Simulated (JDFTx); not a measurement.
```yaml
surface: SrMg(111), Mg outermost, slab composition Sr2Mg3
bulk: SrMg, Pm-3m, lattice of mp-2564 (not re-optimised)
slab: 5 atoms in 5 planes, 1x1, 4.8 Å between the outermost planes
in-plane cell: 5.926 × 5.926 Å, 30.41 Å²
cell_height: 20.8 Å
sampling: 4×4×1 k mesh, Fermi smearing 0.01 Ha, no spin polarisation
```

Whether this polymorph is the ambient one wasn't checked.

Method: PBE, GBRV ultrasoft potentials, plane waves to 20/100 Ha, in JDFTx (a modified build). Vacuum. The outer atoms relax from bulk positions, keeping the cell's symmetry; the lattice is not PBE's own optimum in this code, and that strain can shift the moves by a few hundredths of an ångström. Input:

```
lattice \
  11.1985309418 5.5992654804 0.0000000000 \
  0.0000000000 9.6982122893 0.0000000000 \
  0.0000000000 0.0000000000 39.3063033922
coords-type Lattice
ion Mg 0.3333333330 0.3333333330 -0.1163116530 1
ion Mg 0.6666666670 0.6666666670 0.0000000000 0
ion Mg 0.0000000000 0.0000000000 0.1163116530 1
ion Sr 0.0000000000 0.0000000000 -0.0581558260 0
ion Sr 0.3333333330 0.3333333330 0.0581558260 0
ion-species pseudo/mg_pbe_v1.4.upf
ion-species pseudo/sr_pbe_v1.upf
elec-cutoff 20 100
elec-ex-corr gga-PBE
coulomb-interaction Slab 001
coulomb-truncation-embed 0 0 0
kpoint-folding 4 4 1
elec-smearing Fermi 0.01
lcao-params 10
elec-n-bands 37
electronic-scf nIterations 100 energyDiffThreshold 1e-07
ionic-minimize nIterations 10 energyDiffThreshold 1e-5 knormThreshold 4e-4
dump-name vac.$VAR
dump End State Ecomponents EigStats BandEigs Forces ElecDensity IonicPositions Fillings Kpoints Dtot
```

### Question
How far do the free atoms of the upper face move along the normal, and how much energy is released?

### Answer
Mg (atom 3) -0.29 Å (positive: outward). The free energy falls by 0.083 eV per cell, 22 mJ/m².
